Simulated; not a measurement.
Input file for the program: R-B97M-V/def2-TZVPPD on CH2O2 (SMILES O=CO) with ghost functions. Files ending in .json are basis or fitting sets from the Basis Set Exchange.

Input for the program:
```yaml
crystal:
  periodic: [false, false, false]
  atoms:
    - {symbol: O, position_ang: [-0.75261668, -0.76555786, 3.73522345]}
    - {symbol: C, position_ang: [-0.04473965, -0.00499618, 4.33932852]}
    - {symbol: O, position_ang: [0.82848207, 0.84410785, 3.79434189]}
    - {symbol: H, position_ang: [-0.02792228, 0.08724459, 5.43364493]}
    - {symbol: H, position_ang: [0.79083475, 0.73864583, 2.81696916]}
basis:
  gaussian:
    orbitals: def2-TZVPPD.json
    ghost_atoms:
      - {symbol: P, position_ang: [0.11271033, -0.09738755, 0.65611583]}
      - {symbol: H, position_ang: [0.18997398, -1.50760289, 0.67273164]}
      - {symbol: H, position_ang: [-1.29628603, -0.04425188, 0.57333570]}
      - {symbol: H, position_ang: [0.33793871, 0.03680082, -0.73598400]}
hamiltonian:
  xc: {name: B97M-V}
scf: {lower_state_search: off}
```

Q: What total energy does the run end on?

A: -189.8015 hartree.

Q: How many basis functions does it have, and what does it roughly cost on one machine?

A: 250 functions; very roughly 5 core-seconds.
